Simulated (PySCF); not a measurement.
Gas-phase reaction: SnH₂F₂ + F₂ + SnF₂ = 2 SnHF₃

Method: PySCF energies (xtb for GFN2) plus ideal-gas RRHO corrections (1 bar). † marks an energy on the PBE0/def2-TZVP geometry and frequencies; other levels use their own. MP2 and CCSD(T) freeze the core. All species are closed-shell singlets. B3LYP is the form with VWN-RPA correlation. Sn: scalar-relativistic def2 core potential, no spin-orbit coupling. SnH₂F₂, SnHF₃: computed as isolated molecules; such fragments, hydroxides, amides, oligomers or adducts are transient or little studied in the gas. MP2 isn't extrapolated to the basis-set limit; its ΔH°(298 K) is -604.1 kJ in def2-SVP and -598.4 kJ in def2-TZVPP. CCSD(T) isn't extrapolated to the basis-set limit; its ΔH°(298 K) is -552.3 kJ in def2-SVP and -572.5 kJ in def2-TZVPP. The harmonic model lacks anharmonicity and excited electronic states, which grow with temperature; levels with a mode under 35 cm⁻¹ are left out.

| level | ΔE electronic, kJ | ΔH°(298 K), kJ | ΔS°(298 K), J/K | ΔG°(2000 K), kJ |
|---|---|---|---|---|
| B3LYP/def2-TZVP† | -539 | -535 | -151 | -257 |
| CCSD(T)/def2-SVP† | -557 | -552 | -151 | -274 |
| GFN2-xTB | -221 | -219 | -129 | 9 |
| MP2/def2-SVP† | -608 | -604 | -151 | -326 |
| PBE/def2-SVP | -500 | -496 | -148 | -224 |
| PBE0/def2-QZVP† | -571 | -567 | -151 | -289 |
| PBE0/def2-SVP† | -528 | -524 | -151 | -246 |
| PBE0/def2-TZVP | -563 | -558 | -151 | -280 |
| r2SCAN/def2-TZVP† | -575 | -571 | -151 | -293 |
| ωB97M-V/def2-TZVP† | -572 | -568 | -151 | -290 |
| ωB97X-V/def2-TZVP† | -581 | -577 | -151 | -299 |
ΔH° is lowest at MP2/def2-SVP† and highest at GFN2-xTB. No reference value is set beside these.
